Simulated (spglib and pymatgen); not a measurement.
# Ba(GaSb)2: a form to analyse

Space group Pnma (No. 62); a = 25.796 Å, b = 4.474 Å, c = 10.343 Å, α = β = γ = 90.00°

```
atom  site  symmetry       x       y       z
----  ----  --------  ------  ------  ------
Ba      4c       .m.  0.4615  0.2500  0.2807
Ba      4c       .m.  0.2067  0.2500  0.5509
Ga      4c       .m.  0.0350  0.7500  0.3958
Ga      4c       .m.  0.2153  0.2500  0.2032
Ga      4c       .m.  0.0796  0.7500  0.1791
Ga      4c       .m.  0.1819  0.2500  0.9692
Sb      4c       .m.  0.0795  0.2500  0.0287
Sb      4c       .m.  0.0687  0.2500  0.5189
Sb      4c       .m.  0.3136  0.2500  0.3165
Sb      4c       .m.  0.1713  0.7500  0.2988
```

Question: Which lines does a powder of this crystal give with neutron radiation (λ = 1.5401 Å)?

Answer: Simulated powder pattern, neutron, λ = 1.5401 Å (kinematic, ideal powder, no thermal factors, coherent scattering alone; the 30 strongest lines at most, above 1 %, up to 2θ = 90°):

| 2θ (°) | d (Å) | I/Imax (%) | hkl |
|---|---|---|---|
| 10.95 | 8.069 | 26 | (201) |
| 13.38 | 6.612 | 31 | (301) |
| 24.18 | 3.676 | 16 | (410) |
| 26.54 | 3.355 | 18 | (112) |
| 27.22 | 3.273 | 100 | (212) |
| 27.63 | 3.224 | 55 | (800) |
| 29.34 | 3.040 | 29 | (403) |
| 29.74 | 3.001 | 28 | (702) |
| 31.59 | 2.829 | 32 | (512) |
| 32.76 | 2.731 | 22 | (013) |
| 33.67 | 2.659 | 16 | (612) |
| 34.24 | 2.616 | 35 | (810) |
| 35.62 | 2.518 | 17 | (703) |
| 35.66 | 2.515 | 19 | (413) |
| 40.27 | 2.237 | 74 | (020) |
| 41.64 | 2.166 | 23 | (314) |
| 44.04 | 2.054 | 37 | (514) |
| 44.10 | 2.051 | 58 | (10 1 2) |
| 49.54 | 1.838 | 38 | (820) |
| 49.64 | 1.834 | 21 | (315) |
| 50.60 | 1.802 | 22 | (423) |
| 50.85 | 1.794 | 22 | (722) |
| 54.24 | 1.689 | 25 | (12 1 3) |
| 54.84 | 1.672 | 16 | (723) |
| 65.46 | 1.424 | 22 | (232) |
| 71.48 | 1.318 | 17 | (15 2 2) |
| 75.83 | 1.253 | 16 | (534) |
| 75.86 | 1.253 | 25 | (10 3 2) |
| 86.96 | 1.119 | 19 | (10 1 8) |
| 87.01 | 1.119 | 24 | (040) |

Coordinates from mp-29938 of the Materials Project (computed, not measured). (spglib and pymatgen; tolerance 0.01 Å.)
